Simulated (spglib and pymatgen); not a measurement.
Hf9Re4S in P6₃/mmc

Space group P6₃/mmc (No. 194); a = b = 8.5597 Å, c = 8.5594 Å, α = β = 90.00°, γ = 120.00°

```
atom  site  symmetry       x       y       z
----  ----  --------  ------  ------  ------
Hf     12k       .m.  0.3915  0.1958  0.0522
Hf      6h       mm2  0.0854  0.5427  0.2500
Re      6h       mm2  0.1099  0.2198  0.2500
Re      2a      -3m.  0.0000  0.0000  0.0000
S       2d      -6m2  0.6667  0.3333  0.2500
```

Task: Decompose the zone-centre vibrations into irreducible representations and say which are IR or Raman active.

Result: Point group 6/mmm, 28 atoms in the primitive cell, 84 modes. Γ = 4A1g + 3A2g + 5B1g + B2g + 5E1g + 8E2g + A1u + 6A2u + 3B1u + 5B2u + 9E1u + 6E2u. Acoustic: A2u + E1u. IR active: 5A2u + 8E1u. Raman active: 4A1g + 5E1g + 8E2g. Silent: 3A2g + 5B1g + B2g + A1u + 3B1u + 5B2u + 6E2u. (Labels as in phonopy's character tables, standard setting.)

Task: Can this crystal be polar, piezoelectric or chiral, and how many independent tensor components has it?

Result: 
```
Quantity                                                                               Result
------------------------  -------------------------------------------------------------------
Point group                                                                             6/mmm
Centre of inversion                                                                       yes
Chiral (Sohncke) group                                                                     no
Spontaneous polarisation                                                            forbidden
Dielectric tensor                                       2 independent; non-zero ε11, ε22, ε33
Piezoelectric tensor                                                                 all zero
Elastic tensor            5 independent; non-zero C11, C12, C13, C22, C23, C33, C44, C55, C66
```

(Cartesian frame: a along x, b in the xy plane; Voigt indices.)

Structure: Materials Project mp-1192774, relaxed with DFT. (spglib and pymatgen; tolerance 0.01 Å.)
